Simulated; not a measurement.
Several starts with the same atoms were relaxed. TiCl2(CH3)2. Multiplicity 1 throughout.

Method: PBE0/def2-TZVP, restricted.

|  | start | first stationary point | final structure | point group | ΔE (kcal/mol) |
|---|---|---|---|---|---|
| A | square planar, trans C/Cl, C/Cl | minimum | same bonds, tetrahedral | C2v | 0.0 |
| B | seesaw, trans Cl/Cl | minimum | same bonds, tetrahedral | C2v | 0.0 |
| C | square pyramidal with the centre at the apex | minimum | same bonds, tetrahedral | C2v | 0.0 |
| D | square planar, trans C/Cl, C/Cl | minimum | same bonds, tetrahedral | C2v | 0.0 |
| E | tetrahedral | minimum | same bonds, tetrahedral | C2v | 0.0 |
| F | trigonal monopyramidal, C at the apex | first-order saddle (Cs; tetrahedral; against the end: another conformation, C–Ti–C–H torsions 0/60/119/180° against 60/180°) | same bonds, tetrahedral | C2v | 0.0 |
| G | square pyramidal with the centre at the apex | minimum | same bonds, tetrahedral | C2v | 0.0 |

A symmetric start tends to keep its symmetry and may stop on a saddle point; such points were followed down their imaginary modes. ΔE is the electronic energy of the final structure above the lowest one found. Bonds are judged by distance (1.2 times the sum of covalent radii, 1.32 for bridging hydrogen, 1.5 where pieces are held stiffly; atoms across a flat four-ring of two O, N, S or halogen bridges, and doubly bridged s-block atoms, are not joined). These are local relaxations, not a global search.
